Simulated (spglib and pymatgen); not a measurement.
**Nd(BO₂)₃ in C2/c**

```cif
data_B12Nd4O24
_chemical_formula_sum 'Nd4 B12 O24'
_space_group_name_H-M_alt 'C2/c'
_space_group_IT_number 15
_space_group_name_Hall '-C 2yc'
_cell_length_a 9.78502
_cell_length_b 8.10474
_cell_length_c 6.35025
_cell_angle_alpha 90.000
_cell_angle_beta 126.419
_cell_angle_gamma 90.000
loop_
_atom_site_label
_atom_site_type_symbol
_atom_site_symmetry_multiplicity
_atom_site_Wyckoff_symbol
_atom_site_fract_x
_atom_site_fract_y
_atom_site_fract_z
_atom_site_occupancy
Nd1 Nd 4 e 0.00000 0.69826 0.25000 1
B1 B 4 e 0.00000 0.27942 0.25000 1
B2 B 8 f 0.22489 0.06659 0.58441 1
O1 O 8 f 0.19998 0.08855 0.00153 1
O2 O 8 f 0.10578 0.38867 0.21184 1
O3 O 8 f 0.10211 0.18777 0.49287 1
```

Task: Do the factor-group analysis of the Γ-point phonons.

Result: Point group 2/m, 20 atoms in the primitive cell, 60 modes. Γ = 14Ag + 16Bg + 14Au + 16Bu. Acoustic: Au + 2Bu. IR active: 13Au + 14Bu. Raman active: 14Ag + 16Bg. Silent: none. (Labels as in phonopy's character tables, standard setting.)

Coordinates from mp-3615 of the Materials Project (computed, not measured). (spglib and pymatgen; tolerance 0.01 Å.)
